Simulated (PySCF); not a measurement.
H$_{4}$O$_{4}$Zr, singlet, at a GFN2-xTB geometry (such geometries of metal compounds can be far from the true shape) (core potentials on Zr); DF-HF/def2-SVP (PySCF).

Input for PySCF:
```python
from pyscf import gto, scf

mol = gto.Mole()
mol.atom = '''
    Zr   -0.000000   -0.000000    0.000000
    O     1.497815   -0.632841   -0.965485
    H     2.391839   -0.491399   -0.624992
    O     0.634016    0.493746    1.711823
    H     0.343261    1.321480    2.118689
    O    -0.849443    1.528650   -0.719566
    H    -1.701134    1.445697   -1.170080
    O    -1.282388   -1.389555   -0.026771
    H    -1.033967   -2.275778   -0.323617
'''
mol.basis = 'def2-svp'
mol.ecp = {'Zr': 'def2-svp'}
mol.charge = 0
mol.spin = 0
mol.verbose = 4
mol.build()

mf = scf.RHF(mol)
mf = mf.density_fit(auxbasis='def2-universal-jkfit')
mf.kernel()
```

Task: Predict the main parts of the log of this PySCF run.

Result: 
```
PySCF version 2.14.0

[INPUT] verbose = 4
[INPUT] num. atoms = 9
[INPUT] num. electrons = 48
[INPUT] charge = 0
[INPUT] spin (= nelec alpha-beta = 2S) = 0
[INPUT] symmetry False subgroup None
[INPUT] Mole.unit = angstrom
[INPUT] Symbol           X                Y                Z      unit          X                Y                Z       unit  Magmom
[INPUT]  1 Zr     0.000000000000   0.000000000000   0.000000000000 AA    0.000000000000   0.000000000000   0.000000000000 Bohr   0.0
[INPUT]  2 O      1.497815000000  -0.632841000000  -0.965485000000 AA    2.830460135265  -1.195896170396  -1.824502227376 Bohr   0.0
[INPUT]  3 H      2.391839000000  -0.491399000000  -0.624992000000 AA    4.519920644054  -0.928609527885  -1.181063710044 Bohr   0.0
[INPUT]  4 O      0.634016000000   0.493746000000   1.711823000000 AA    1.198116598592   0.933044715100   3.234876643731 Bohr   0.0
[INPUT]  5 H      0.343261000000   1.321480000000   2.118689000000 AA    0.648669279244   2.497235279090   4.003741953129 Bohr   0.0
[INPUT]  6 O     -0.849443000000   1.528650000000  -0.719566000000 AA   -1.605214628429   2.888729840316  -1.359782668549 Bohr   0.0
[INPUT]  7 H     -1.701134000000   1.445697000000  -1.170080000000 AA   -3.214677361186   2.731971389105  -2.211130743831 Bohr   0.0
[INPUT]  8 O     -1.282388000000  -1.389555000000  -0.026771000000 AA   -2.423362105429  -2.625878385020  -0.050589858081 Bohr   0.0
[INPUT]  9 H     -1.033967000000  -2.275778000000  -0.323617000000 AA   -1.953914451838  -4.300597140310  -0.611547499253 Bohr   0.0

nuclear repulsion = 216.032102428318
number of shells = 47
number of NR pGTOs = 181
number of NR cGTOs = 107
basis = def2-svp
ecp = {'Zr': 'def2-svp'}

******** <class 'pyscf.df.df_jk.DFRHF'> ********
method = DFRHF
initial guess = minao
damping factor = 0
level_shift factor = 0
DIIS = <class 'pyscf.scf.diis.CDIIS'>
diis_start_cycle = 1
diis_space = 8
diis_damp = 0
SCF conv_tol = 1e-09
SCF conv_tol_grad = None
SCF max_cycles = 50
direct_scf = False
Set gradient conv threshold to 3.16228e-05
Initial guess from minao.
******** <class 'pyscf.df.df.DF'> ********
auxbasis = def2-universal-jkfit
init E= -341.709204983477
  HOMO = -0.69048347999356  LUMO = -0.247321508697126  gap/eV = 12.05905
cycle= 1 E= -348.074373449256  delta_E= -6.37  |g|= 1.11  |ddm|= 4.32
  HOMO = -0.364178530757573  LUMO = 0.0760608538454299  gap/eV = 11.97952
cycle= 2 E= -348.240510512466  delta_E= -0.166  |g|= 0.561  |ddm|= 1.17
  HOMO = -0.486871076941926  LUMO = 0.0639215741942678  gap/eV = 14.98783
cycle= 3 E= -348.295553139695  delta_E= -0.055  |g|= 0.0947  |ddm|= 0.427
  HOMO = -0.483670002617288  LUMO = 0.0629757308038741  gap/eV = 14.87499
cycle= 4 E= -348.297370875554  delta_E= -0.00182  |g|= 0.0181  |ddm|= 0.101
  HOMO = -0.48282167363615  LUMO = 0.0635795772520709  gap/eV = 14.86834
cycle= 5 E= -348.297491010093  delta_E= -0.00012  |g|= 0.00396  |ddm|= 0.0237
  HOMO = -0.483285467103298  LUMO = 0.0634625027408902  gap/eV = 14.87777
cycle= 6 E= -348.297499733231  delta_E= -8.72e-06  |g|= 0.000723  |ddm|= 0.00872
  HOMO = -0.483324020057714  LUMO = 0.0634597112997639  gap/eV = 14.87874
cycle= 7 E= -348.297500070682  delta_E= -3.37e-07  |g|= 0.000155  |ddm|= 0.00155
  HOMO = -0.483341946459915  LUMO = 0.0634567425212431  gap/eV = 14.87915
cycle= 8 E= -348.297500088709  delta_E= -1.8e-08  |g|= 3.59e-05  |ddm|= 0.000349
  HOMO = -0.483343050674111  LUMO = 0.0634564750879569  gap/eV = 14.87917
cycle= 9 E= -348.297500089717  delta_E= -1.01e-09  |g|= 6.21e-06  |ddm|= 8.09e-05
  HOMO = -0.483343063099265  LUMO = 0.0634565418124566  gap/eV = 14.87918
cycle= 10 E= -348.297500089744  delta_E= -2.79e-11  |g|= 1.04e-06  |ddm|= 1.58e-05
  HOMO = -0.483343086177932  LUMO = 0.0634565480675846  gap/eV = 14.87918
Extra cycle  E= -348.297500089748  delta_E= -3.3e-12  |g|= 4.48e-07  |ddm|= 1.66e-06
converged SCF energy = -348.297500089748
```
